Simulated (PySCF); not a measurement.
Gas-phase reaction: AlH3 + Cl2 ⇌ AlHCl2 + 2 H

Energies from PySCF (xtb for GFN2), thermal terms from the rigid-rotor harmonic-oscillator model, ideal gas at 1 bar. † marks an energy on the PBE0/def2-TZVP geometry and frequencies; other levels use their own. MP2 and CCSD(T) freeze the core. 6-31G* has spherical d functions here. Open shells (unrestricted): H (multiplicity 2); the rest are closed-shell singlets. GFN2 has no spin-polarisation term. B3LYP is the form with VWN-RPA correlation. AlH3, AlHCl2: computed as isolated molecules; such fragments, hydroxides, amides, oligomers or adducts are transient or little studied in the gas. MP2 isn't extrapolated to the basis-set limit. CCSD(T) isn't extrapolated to the basis-set limit.

```tsv
level	ΔH°(298 K), kJ
B3LYP/def2-TZVP†	-31
BLYP/def2-TZVP†	-21
CCSD(T)/def2-TZVPP†	-57
GFN2-xTB	…
HF/6-31G*	…
HF/def2-TZVP†	-165
MP2/def2-TZVPP†	…
PBE/def2-SVP	-69
PBE0/def2-TZVP	-63
ωB97M-V/def2-TZVP†	…
```

**Question.** Some entries are withheld; supply them.

**Answer.** 
- GFN2-xTB, ΔH°(298 K), kJ: 128
- HF/6-31G*, ΔH°(298 K), kJ: -184
- MP2/def2-TZVPP†, ΔH°(298 K), kJ: -101
- ωB97M-V/def2-TZVP†, ΔH°(298 K), kJ: -52
